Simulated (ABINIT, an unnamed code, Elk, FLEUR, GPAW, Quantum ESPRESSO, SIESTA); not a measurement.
**MgO (P1, 2 atoms in the cell) computed with different codes at matched settings**

Self-consistent single point.

```
MgO
1.0
    0.00000     2.09700     2.09700
    2.09700     0.00000     2.09700
    2.09700     2.09700     0.00000
Mg O
1 1
Direct
  0.00514   0.99998   0.99630
  0.49486   0.50002   0.50370
```

Shared settings, as the unnamed code writes them: kpoints.mp_grid.grid = 11 11 11; scf.occupations.method = fixed. Potentials and cutoffs stand in the table.

```csv
code,model,largest force (eV/Å),gap on the mesh (eV),cutoff
ABINIT,"PBEsol, norm-conserving pseudopotentials (PseudoDojo nc-sr-04 PBEsol standard)",0.156,4.790,84 Ry
FLEUR,"PBEsol, all-electron FLAPW (FLEUR), scalar-relativistic valence",0.156,4.756,Kmax 4.5 1/bohr
Quantum ESPRESSO,"PBEsol, GBRV 1.5 ultrasoft (PBESOL) pseudopotentials",0.155,4.789,40 Ry
SIESTA,"GGA PBEsol, numerical atomic orbitals DZP, PseudoDojo PBEsol standard norm-conserving potentials (rewritten from UPF to PSML)",0.223,4.659,grid 350 Ry
unnamed code,"PBEsol, PAW files made with PBE",0.156,4.765,default
GPAW,"PBEsol, GPAW PAW datasets PBEsol (made by gpaw-setup)",0.161,4.782,950 eV
Elk,"PBEsol, all-electron FP-LAPW, Elk's shipped species files, LAPW+lo basis",–,4.689,rgkmax 8
```

A dash marks a value that a program does not give, or that is left out as unsure.

Gaps are read on the mesh.

The spread over the programs that give each value: largest force within 0.068 eV/Å; gap on the mesh within 0.131 eV.

SIESTA uses small atom-centred bases, whose incompleteness enters pressures, forces and empty levels differently from a plane-wave cutoff. FLEUR and Elk treat all electrons, but the usual bases taken here (sphere radii, linearisation, local orbitals, empty states) were not tested for convergence, so the values are no reference for the others. In the gap, SIESTA (by 0.127) lies more than 0.12 eV from the median of the plane-wave programs.

The starting cell comes from a database of computed structures (which also holds hypothetical and non-ambient phases and stackings), without a prior relaxation at this level. Its atoms were displaced at random from the sites of space group no. 225.

Left out of this page: CP2K (unsound by tests on forces, stress, charge or solver warnings).

Keys are those of the unnamed code.
